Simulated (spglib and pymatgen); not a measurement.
```cif
data_Pb8Se8
_chemical_formula_sum 'Pb8 Se8'
_space_group_name_H-M_alt 'Fmm2'
_space_group_IT_number 42
_space_group_name_Hall 'F 2 -2'
_cell_length_a 6.23630
_cell_length_b 24.00160
_cell_length_c 6.25088
_cell_angle_alpha 90.000
_cell_angle_beta 90.000
_cell_angle_gamma 90.000
loop_
_atom_site_label
_atom_site_type_symbol
_atom_site_symmetry_multiplicity
_atom_site_Wyckoff_symbol
_atom_site_fract_x
_atom_site_fract_y
_atom_site_fract_z
_atom_site_occupancy
Pb1 Pb 8 c 0.00000 0.30727 0.49800 1
Se1 Se 8 c 0.00000 0.18942 0.48500 1
```

**Question.** Which lines does a powder of this crystal give with neutron radiation (λ = 1.5401 Å)?

**Answer.** Simulated powder pattern, neutron, λ = 1.5401 Å (kinematic, ideal powder, no thermal factors, coherent scattering alone; the 30 strongest lines at most, above 1 %, up to 2θ = 90°):

```
2θ (°)  I/Imax (%)       hkl
------  ----------  --------
7.36           100     (020)
22.20          7.5     (060)
28.53           13     (002)
28.60           13     (200)
29.50           13     (022)
29.57           13     (220)
29.74           11     (080)
36.44          5.8     (062)
36.49          5.8     (260)
37.43          5.5  (0 10 0)
40.83           13     (202)
41.55           14     (222)
41.68           12     (082)
41.73           12     (280)
46.96          7.4     (262)
47.72          7.2  (0 10 2)
47.77          7.2  (2 10 0)
51.33           17     (282)
56.58           11  (2 10 2)
66.90          5.8     (204)
67.00          5.9     (402)
67.41          6.2     (224)
67.51          6.4     (422)
67.65          5.6     (480)
74.89          9.6     (284)
74.99          9.7     (482)
76.73          8.3  (2 16 2)
79.25          6.7  (2 10 4)
79.35          6.8  (4 10 2)
84.86          7.5  (2 18 2)
```

Structure: Materials Project mp-22009, relaxed with DFT. Worked out with spglib and pymatgen to 0.01 Å.
